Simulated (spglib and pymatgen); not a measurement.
KTmO$_{2}$ in R-3m

Space group R-3m, hexagonal axes (No. 166); a = b = 3.385 Å, c = 18.526 Å, α = β = 90.00°, γ = 120.00°

| atom | site | symmetry | x | y | z |
|---|---|---|---|---|---|
| K | 3a | -3m | 0.0000 | 0.0000 | 0.0000 |
| Tm | 3b | -3m | 0.0000 | 0.0000 | 0.5000 |
| O | 6c | 3m | 0.0000 | 0.0000 | 0.2280 |

Decompose the zone-centre vibrations into irreducible representations and say which are IR or Raman active.

Point group -3m, 4 atoms in the primitive cell, 12 modes. Γ = A1g + Eg + 3A2u + 3Eu. Acoustic: A2u + Eu. IR active: 2A2u + 2Eu. Raman active: A1g + Eg. Silent: none. (Labels as in phonopy's character tables, standard setting.)

The structure is the DFT-relaxed one (GGA, GGA+U or r2SCAN) of Materials Project entry mp-753774. Worked out with spglib and pymatgen to 0.01 Å.
